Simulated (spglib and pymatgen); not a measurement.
```
CELL_PARAMETERS angstrom
      5.52929    -2.08035     0.00000
      5.52929     2.08035     0.00000
     -3.54747     0.00000     6.06984
ATOMIC_POSITIONS crystal
  La 0.27762 0.27762 0.74730
  La 0.72238 0.72238 0.25270
  Mn 0.54178 0.54178 0.68871
  Mn 0.45822 0.45822 0.31129
  N  0.23584 0.93192 0.87609
  N  0.76416 0.06808 0.12391
  N  0.06808 0.76416 0.12391
  N  0.93192 0.23584 0.87609
  N  0.65116 0.65116 0.54426
  N  0.34884 0.34884 0.45574
```

Problem. Give the reciprocal lattice vectors (with 2π) and the volume of the Brillouin zone.

Solution. rows in 1/Å:
```
 0.5682  -1.5101   0.3321
 0.5682   1.5101   0.3321
 0.0000   0.0000   1.0351
```

Zone volume 1.776 Å⁻³.

Problem. Reduce the Γ-centred 9×9×6 Monkhorst–Pack mesh by symmetry and time reversal: how many points are left?

Solution. 140 of 486.

Structure: Materials Project mp-989589, relaxed with DFT. (spglib and pymatgen; tolerance 0.01 Å.)
